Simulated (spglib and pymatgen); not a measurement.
```
CELL_PARAMETERS angstrom
      7.41093     0.00000     0.00000
     -3.70547     6.41805     0.00000
      0.00000     0.00000     3.88228
ATOMIC_POSITIONS crystal
  Tm 0.00000 0.40512 0.50000
  Tm 0.40512 0.00000 0.50000
  Tm 0.59488 0.59488 0.50000
  In 0.25843 0.25843 0.00000
  In 0.00000 0.74157 0.00000
  In 0.74157 0.00000 0.00000
  Rh 0.33333 0.66667 0.00000
  Rh 0.66667 0.33333 0.00000
  Rh 0.00000 0.00000 0.50000
```

Task: Find the space group, the conventional cell and the occupied Wyckoff positions.

Result: Hexagonal, point group -6m2, Pearson symbol hP9; the primitive cell holds 9 atoms. Sites, in one of the equivalent choices of origin:

Space group P-62m (No. 189); a = b = 7.411 Å, c = 3.882 Å, α = β = 90.00°, γ = 120.00°

| atom | site | symmetry | x | y | z |
|---|---|---|---|---|---|
| Tm | 3g | m2m | 0.5949 | 0.5949 | 0.5000 |
| In | 3f | m2m | 0.2584 | 0.2584 | 0.0000 |
| Rh | 2c | -6.. | 0.3333 | 0.6667 | 0.0000 |
| Rh | 1b | -62m | 0.0000 | 0.0000 | 0.5000 |

Structure: Materials Project mp-21232, relaxed with DFT. (spglib and pymatgen; tolerance 0.01 Å.)
